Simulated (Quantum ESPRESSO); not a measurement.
Field gradients of CsKICl from a PBE PAW density (pw.x of a modified build of Quantum ESPRESSO, JTH datasets) with the all-electron reconstruction of Petrilli and co-workers. The input of pw.x:

```
&CONTROL
  calculation = 'scf'
  prefix = 'x'
  pseudo_dir = './pseudo'
  outdir = './out'
  tprnfor = .true.
/
&SYSTEM
  ibrav = 0
  nat = 4
  ntyp = 4
  ecutwfc = 50
  ecutrho = 200
  occupations = 'fixed'
  nbnd = 20
/
&ELECTRONS
  conv_thr = 1e-11
/
ATOMIC_SPECIES
K 39.098 K.GGA_PBE-JTH.UPF
Cs 132.905 Cs.GGA_PBE-JTH.UPF
I 126.904 I.GGA_PBE-JTH.UPF
Cl 35.450 Cl.GGA_PBE-JTH.UPF
CELL_PARAMETERS angstrom
    5.016065550000     0.000000000000     0.000000000000
    0.000000000000     5.016065550000     0.000000000000
    0.000000000000     0.000000000000     7.434325800000
ATOMIC_POSITIONS crystal
K      0.000000000000     0.000000000000     0.000000000000
Cs     0.500000000000     0.500000000000     0.500000000000
I      0.500000000000     0.500000000000     0.000000000000
Cl     0.000000000000     0.000000000000     0.500000000000
K_POINTS automatic
5 5 3 0 0 0
```
The cell was made here from a computed Materials Project entry: strained by -1 % along the unique axis and by +0.5 % across it, atoms relaxed (PBE without dispersion, pw.x of Quantum ESPRESSO, symmetry kept). The parent is CsKICl in P4/mmm; whether this form has been observed was not checked. Stability against distortions was not tested.

Vzz is the sum of three terms, each taken along its main axis: the smooth valence density, the ions (nucleus and frozen core) with the augmentation charges of all other spheres, and the all-electron minus smooth density in the atom's own sphere. The split hangs on the datasets.  Cores are frozen. Against all-electron runs on small test molecules, this scheme's |Vzz| missed by +10 % on K, −3 to −9 % on Cl. Cs, I had no test against all-electron runs. Spin–orbit coupling is left out, a limit on Cs, I.

```csv
site,smooth valence density,ions and other spheres,own sphere,Vzz (a.u.)
K (atom 1),0.015,-0.010,[?],[?]
Cs (atom 2),0.021,-0.019,[?],[?]
I (atom 3),0.001,-0.007,[?],[?]
Cl (atom 4),0.038,-0.026,[?],[?]
```

Problem. Some entries are withheld; supply them.

Solution. 
- K (atom 1), own sphere: 0.085
- K (atom 1), Vzz (a.u.): 0.090
- Cs (atom 2), own sphere: 0.112
- Cs (atom 2), Vzz (a.u.): 0.114
- I (atom 3), own sphere: -0.634
- I (atom 3), Vzz (a.u.): -0.640
- Cl (atom 4), own sphere: 0.145
- Cl (atom 4), Vzz (a.u.): 0.157
